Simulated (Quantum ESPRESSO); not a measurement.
```yaml
crystal:
  lattice:
    - [3.51976, 0.00000, 0.00000]
    - [-1.75988, 3.04820, 0.00000]
    - [0.00000, 0.00000, 6.01590]
  atoms:
    - { symbol: Al, position: [0.66667, 0.33333, 0.50554] }
    - { symbol: B, position: [0.33333, 0.66667, 0.00568] }
    - { symbol: P, position: [0.66667, 0.33333, 0.90253] }
    - { symbol: P, position: [0.33333, 0.66667, 0.33625] }
```
The cell was made here from a computed Materials Project entry: one of 2 B replaced by Al, cell and atoms relaxed (PBE without dispersion, pw.x of a modified build of Quantum ESPRESSO, symmetry kept). The parent is BP in P6₃mc; whether this form has been observed was not checked. The swapped cell is a model, not a known phase. Stability against distortions was not tested.

A lattice sum over point charges, one formal value an element (B +3, P -3, Al +3), with no Sternheimer factor, costs far less than a self-consistent run. Taken along the main axis of each site's self-consistent tensor, it gives:

```csv
site,"V along that axis, point charges (a.u.)"
B (atom 2),-0.003
P1 (atom 3),-0.029
P2 (atom 4),0.068
```

Task: How do the values of PBE PAW (JTH datasets; density from pw.x of Quantum ESPRESSO, gradients reconstructed from it by a script) compare?

Result: 
| site | Vzz, PAW (a.u.) | PAW over point charges |
|---|---|---|
| B | -0.035 | – |
| P1 | -0.324 | 11 |
| P2 | 0.575 | 8.4 |
  Cores are frozen. Against all-electron runs on small test molecules, this scheme's |Vzz| missed by +19 % on B. P had no test against all-electron runs.
